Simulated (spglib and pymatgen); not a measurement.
Mn3C: a form to analyse

Mn$_{3}$C: orthorhombic, a = 4.9395 Å, b = 6.7042 Å, c = 4.4367 Å, α = 90.00°, β = 90.00°, γ = 90.00°.

### Question
Give the spacings of the planes (001) and (232) and the angle between them.

### Answer
d(001) = 4.437 Å, d(232) = 1.328 Å, angle between normals 53.2°; both lie in the zone [-3 2 0].

### Question
Compute d for (013) and (301) and their interplanar angle.

### Answer
d(013) = 1.444 Å, d(301) = 1.544 Å, angle between normals 70.1°; both lie in the zone [1 9 -3].

### Question
Compute d for (031) and (2 1 -2) and their interplanar angle.

### Answer
d(031) = 1.996 Å, d(2 1 -2) = 1.603 Å, angle between normals 96.4°; both lie in the zone [-7 2 -6].

Structure: Materials Project mp-1188188, relaxed with DFT. Analysis: spglib and pymatgen, 0.01 Å.
